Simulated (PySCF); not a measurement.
PySCF input:

```python
from pyscf import gto, scf, dft

mol = gto.M(
    atom='''
    O     0.09041697    1.37791382   -0.18779456
    C    -0.00982598   -0.13004891    0.40195624
    H     0.91810424    1.83476373    0.04877502
    H    -0.00181154    0.04836753    1.47563666
    C    -1.32283362   -0.63858445   -0.10532915
    C     1.22945583   -0.80489250   -0.09674474
    H    -1.33371987   -0.70917591   -1.19240562
    H     1.23837083   -0.87677422   -1.18375461
    H    -2.16546243   -0.03824823    0.24093732
    H     2.14052577   -0.31882789    0.25542016
    H    -1.46007508   -1.64261112    0.30298611
    H     1.23250793   -1.81806075    0.31204239
    H    -0.67255296    1.93841150    0.04342497
    ''',
    basis='def2-tzvpd',
    charge=1,
    spin=0,
    verbose=4,
)

mf = dft.RKS(mol, xc='m062x').density_fit(auxbasis='def2-universal-jkfit')
mf.grids.level = 4
mf.conv_tol = 1e-9
mf.max_cycle = 100
mf.max_memory = 1500
mf.kernel()
if not mf.converged:
    mf = mf.newton()
    mf.kernel(mf.make_rdm1())
mf.analyze()
```

Problem. Which total energy does the run end on?

Solution. -194.65294 Eh (M06-2X/def2-TZVPD).

It need not be the lowest isomer of its formula.
